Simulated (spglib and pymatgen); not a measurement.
## Gd₆Mg₂₃C: one structure

A powder of Gd₆Mg₂₃C is cubic.

Simulated powder pattern, Cu Kα, λ = 1.54184 Å (kinematic, ideal powder, no thermal factors, no anomalous dispersion; the 18 strongest lines at most, above 1 %, up to 2θ = 90°):

```csv
2θ (°),I/Imax (%)
10.75,60
12.42,30
21.59,22
24.99,13
27.27,41
30.73,38
32.64,100
35.63,21
37.87,34
45.44,18
45.91,11
52.55,12
54.63,33
55.85,18
59.42,17
65.11,25
68.39,7.6
81.94,8.3
```

What lattice and cell parameters give these lines?

Centring F, a = b = c = 14.2554 Å, α = β = γ = 90.00°. Lines: 10.75° (111), 12.42° (200), 21.59° (222), 24.99° (400), 27.27° (331), 30.73° (422), 32.64° (333)+(511), 35.63° (440), 37.87° (600)+(442), 45.44° (551)+(711), 45.91° (640), 52.55° (733), 54.63° (660)+(822), 55.85° (751)+(555), 59.42° (842), 65.11° (933)+(755), 68.39° (666)+(10 2 2), 81.94° (11 5 1)+(777). The structure behind the pattern has space group Fm-3m (No. 225); the lines alone need not fix it.

Coordinates from mp-1192643 of the Materials Project (computed, not measured). By spglib and pymatgen, symprec 0.01 Å.
